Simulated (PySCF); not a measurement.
B(All)(Cl)(H) (C₃H₆BCl), SMILES C(BCl)C=C.

Coordinates come from a ωB97X-D3(BJ)/def2-SVP optimisation. Other conformers were not sampled.

Two levels are set side by side: TDDFT-PBE/def2-SVPD (PySCF) and TDDFT-LC-ωPBE/def2-SVPD (PySCF). Vertical, same geometry. The lowest singlet is HOMO→LUMO 99 % with PBE and HOMO→LUMO 49 %, HOMO−1→LUMO 46 % with the other functional; states are paired by order. Differences are taken from unrounded values.

```json
[
 {"quantity": "lowest singlet excitation (eV)", "TDDFT-LC-ωPBE": "5.48"},
 {"quantity": "lowest triplet excitation (TDA) (eV)", "TDDFT-LC-ωPBE": "4.18"},
 {"quantity": "first bright state (f over 0.05) (eV)", "TDDFT-LC-ωPBE": "7.49"},
 {"quantity": "its oscillator strength", "TDDFT-LC-ωPBE": "0.50"}
]
```

Task: What does TDDFT-PBE give, and how far is it from TDDFT-LC-ωPBE? (Estimate from the structure and the level; the computed values follow.)

Result: 
| quantity | TDDFT-PBE | TDDFT-PBE minus TDDFT-LC-ωPBE |
|---|---|---|
| lowest singlet excitation (eV) | 3.97 | -1.50 |
| lowest triplet excitation (TDA) (eV) | 3.77 | -0.42 |
| first bright state (f over 0.05) (eV) | 6.32 | -1.17 |
| its oscillator strength | 0.06 | -0.44 |

A lower first singlet is the usual sign of a functional without exact exchange. Differences between two approximate levels are no errors against the true value.

Rough cost on one machine, each run with all the roots and properties that it gave: TDDFT-LC-ωPBE against TDDFT-PBE about 5 times.
